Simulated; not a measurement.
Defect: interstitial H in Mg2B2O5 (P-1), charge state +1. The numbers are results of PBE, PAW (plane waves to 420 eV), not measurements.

Cell of 108 host sites held at the relaxed PBE lattice; the Γ point alone; Fermi-Dirac width 0.01 eV, spin-restricted; finite-size errors left in. Static, classical nuclei. The charge state is imposed; whether it is stable for some Fermi level was not computed. Sites that were not tried may lie lower. The start lies 0.11 eV above the lowest site run (PBE).

One image of a converged migration path:

```
Mg24B24HO60
1.0
    9.48994     0.02264    -0.04268
   -0.43080    12.42202    -0.04328
   -0.07384    -2.32848     9.01699
Mg B O H
24 24 60 1
Cartesian
  0.66086  -0.71162   7.59643
  0.38178   5.51302   7.71449
  4.03460  -0.62003   7.52786
  3.54399   5.52549   7.68046
  7.06806  -0.65036   7.66412
  6.70465   5.54462   7.68803
  2.27796   4.60589   1.25905
  1.87762  10.69904   1.33477
  5.44202   4.58876   1.22338
  5.10543  10.80717   1.26315
  8.60733   4.58399   1.21187
  8.25444  10.76880   1.23756
  2.22029   0.95503   5.39492
  1.95103   7.11148   5.40989
  5.44717   0.96625   5.37195
  5.14040   7.12518   5.39457
  8.55965   0.93358   5.36069
  8.28080   7.10610   5.36746
  0.66804   2.98392   3.56337
  0.39419   9.14101   3.55982
  3.89232   3.00222   3.54982
  3.60911   9.14069   3.54755
  7.03201   3.01546   3.52432
  6.74921   9.19068   3.51918
  2.50935   1.48239   1.37669
  2.21984   7.84573   1.26944
  5.65386   1.67522   1.24788
  5.36161   7.86771   1.24714
  8.83111   1.66449   1.23476
  8.53587   7.84955   1.23490
  0.46202   2.23042   7.69196
  0.17082   8.42193   7.68949
  3.60442   2.25385   7.67063
  3.33450   8.56742   7.65872
  6.78222   2.27079   7.66180
  6.49495   8.45907   7.66073
  2.42342   3.91350   5.97912
  2.20884  10.16598   5.90153
  5.57626   3.93186   5.99232
  5.40121  10.13401   5.95544
  8.74959   3.91597   5.97849
  8.52892  10.11351   5.94606
  0.43315  -0.04245   2.98141
  0.25449   6.16880   2.94982
  3.62985  -0.08899   3.08588
  3.40203   6.18594   2.96012
  6.78190   0.00021   2.93842
  6.56226   6.20510   2.92090
  0.68084   4.87637   2.82691
  0.33860  11.05991   2.85931
  3.78929   4.88538   2.83657
  3.61577  11.05932   2.89716
  6.98168   4.91474   2.80140
  6.72158  11.11590   2.79897
  2.22399  -0.96549   6.08576
  2.02556   5.20725   6.10042
  5.49543  -0.96155   6.07246
  5.14961   5.21986   6.10989
  8.59788  -0.99372   6.08835
  8.33337   5.20419   6.09459
  0.66042   0.85105   3.99632
  0.40664   7.02565   4.00531
  3.86739   0.85200   4.03784
  3.57021   7.04487   4.01483
  7.00740   0.88319   3.95950
  6.72682   7.06304   3.97287
  2.25926   3.05221   4.91904
  1.96629   9.25400   4.92224
  5.42683   3.07227   4.93585
  5.16943   9.24801   4.94222
  8.58671   3.05669   4.92457
  8.30491   9.23752   4.92715
  2.75284   0.27812   2.00745
  2.71037   6.61161   1.77560
  6.03515   0.41057   1.78007
  5.83941   6.62197   1.75121
  9.22214   0.39946   1.75945
  9.04061   6.61005   1.73129
 -0.01961   3.47141   7.19133
 -0.21192   9.68892   7.14918
  3.11613   3.48602   7.16257
  3.05584   9.80365   6.99878
  6.27860   3.50853   7.16679
  6.11033   9.72912   7.13061
  0.74243   4.45894   0.00397
  0.38004  10.68122   0.01455
  3.86312   4.47888  -0.01412
  3.43122  11.02965   0.00188
  7.04974   4.51435  -0.02389
  6.68573  10.70181  -0.01469
  2.45467  -1.08455   8.97728
  1.95210   5.61154   8.95545
  5.44972  -0.56629   8.92098
  5.08634   5.62815   8.93361
  8.65317  -0.57361   8.90549
  8.26640   5.60178   8.92044
  2.29651   2.64483   1.99017
  2.01148   8.87173   2.16433
  5.44218   2.71397   2.12258
  5.15952   8.90760   2.12487
  8.61722   2.70709   2.10433
  8.32306   8.88190   2.11849
  0.66728   1.19039   6.81109
  0.37234   7.38298   6.81685
  3.81798   1.22457   6.77857
  3.52576   7.45147   6.89932
  6.99760   1.23653   6.77781
  6.70017   7.41620   6.78894
  2.90101   0.29984  -0.10252
```
Cell charge +1.

Question: Which atoms (counted from 1) feel the largest forces?

Answer: 
| atom | element | Fx | Fy | Fz (eV/Å) |
|---|---|---|---|---|
| 109 | H | -0.35 | 0.39 | -0.11 |
| 88 | O | 0.18 | -0.31 | 0.05 |
| 82 | O | -0.08 | -0.04 | 0.14 |
| 91 | O | -0.09 | 0.10 | 0.01 |
| 34 | B | 0.04 | -0.10 | 0.07 |
